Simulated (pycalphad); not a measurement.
All values are pycalphad results on the COST 507 light-alloy database (1999) (1 atm), not direct measurements. These are 1990s assessments: newer ones move some temperatures and phases. Kinetics are ignored, which matters at the lower temperatures.

**Question.** How does the equilibrium phase assembly of Mg-1.63Al-0.45Li (at.%) change on cooling from 1050 K to 350 K?

**Answer.** 
```tsv
T (K)	phases above	phases below
912.7	liquid	hcp + liquid
889.8	hcp + liquid	hcp
446.4	hcp	ALLI + hcp
398.2	ALLI + hcp	ALLI + ALMG_GAMMA + hcp
```
Changes were sought between steps of 25 K, so a narrower field can be missed.

Database names, with the compositions (at.%) that they take in these runs: ALLI: Al 51 Li 49; ALMG_GAMMA: Mg 59 Al 41.
